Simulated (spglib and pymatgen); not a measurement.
# Lu3Ni7B2 in P6₃/mmc

```cif
data_B4Lu6Ni14
_chemical_formula_sum 'Lu6 Ni14 B4'
_space_group_name_H-M_alt 'P63/mmc'
_space_group_IT_number 194
_space_group_name_Hall '-P 6c 2c'
_cell_length_a 4.96387
_cell_length_b 4.96387
_cell_length_c 14.07120
_cell_angle_alpha 90.000
_cell_angle_beta 90.000
_cell_angle_gamma 120.000
loop_
_atom_site_label
_atom_site_type_symbol
_atom_site_symmetry_multiplicity
_atom_site_Wyckoff_symbol
_atom_site_fract_x
_atom_site_fract_y
_atom_site_fract_z
_atom_site_occupancy
Lu1 Lu 4 f 0.66667 0.33333 0.03271 1
Lu2 Lu 2 d 0.66667 0.33333 0.25000 1
Ni1 Ni 2 a 0.00000 0.00000 0.00000 1
Ni2 Ni 12 k 0.16574 0.33148 0.14745 1
B1 B 2 c 0.33333 0.66667 0.25000 1
B2 B 2 b 0.00000 0.00000 0.25000 1
```

Task: Decompose the zone-centre vibrations into irreducible representations and say which are IR or Raman active.

Result: Point group 6/mmm, 24 atoms in the primitive cell, 72 modes. Γ = 3A1g + A2g + 6B1g + B2g + 4E1g + 7E2g + A1u + 7A2u + B1u + 4B2u + 8E1u + 5E2u. Acoustic: A2u + E1u. IR active: 6A2u + 7E1u. Raman active: 3A1g + 4E1g + 7E2g. Silent: A2g + 6B1g + B2g + A1u + B1u + 4B2u + 5E2u. (Labels as in phonopy's character tables, standard setting.)

Structure: Materials Project mp-865190, relaxed with DFT. (spglib and pymatgen; tolerance 0.01 Å.)
